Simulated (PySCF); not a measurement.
SMILES IC(F)(F)F (CF₃I), PBE0/def2-SVP optimised geometry.

```
5

F     -0.87    -0.92    -1.10
C     -0.45    -0.33     0.00
F      0.87    -0.33     0.00
F     -0.87     0.92     0.00
I     -1.19    -1.36     1.75
```

Density from PBE0/def2-TZVP, def2 effective core potentials past Kr (PySCF) at that geometry. The core electrons that the potentials of I replace are not part of the density.

Minimum of the electron density along straight lines between bonded atoms, close to the bond critical point (lines longer than 1.1 times the sum of covalent radii, or with two minima, are not listed):

```
bond   length / Å  ρ at the minimum / e bohr⁻³  ∇²ρ there / e bohr⁻⁵  position (fraction from the first atom)
-----  ----------  ---------------------------  --------------------  ---------------------------------------
F1–C2       1.319                        0.301                 -0.42                                     0.66
C2–F3       1.319                        0.301                 -0.42                                     0.34
C2–F4       1.319                        0.301                 -0.42                                     0.34
C2–I5       2.164                        0.123                 -0.05                                     0.48
```
